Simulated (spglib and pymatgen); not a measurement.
```
CELL_PARAMETERS angstrom
      3.97923     0.00000     0.00000
      0.00000     3.97923     0.00000
      0.00000     0.00000     9.39902
ATOMIC_POSITIONS crystal
  Nd 0.00000 0.00000 0.00000
  Bi 0.50000 0.50000 0.72728
  Bi 0.50000 0.50000 0.27272
  Br 0.00000 0.00000 0.50000
  O  0.50000 0.00000 0.15653
  O  0.50000 0.00000 0.84347
  O  0.00000 0.50000 0.15653
  O  0.00000 0.50000 0.84347
```

Give the reciprocal lattice vectors (with 2π) and the volume of the Brillouin zone.

rows in 1/Å:
```
1.5790  0.0000  0.0000
0.0000  1.5790  0.0000
0.0000  0.0000  0.6685
```

Zone volume 1.667 Å⁻³.

How many irreducible k-points remain of a Γ-centred 8×8×4 mesh, with time reversal?

45 of 256.

The structure is the DFT-relaxed one (GGA, GGA+U or r2SCAN) of Materials Project entry mp-553242. By spglib and pymatgen, symprec 0.01 Å.
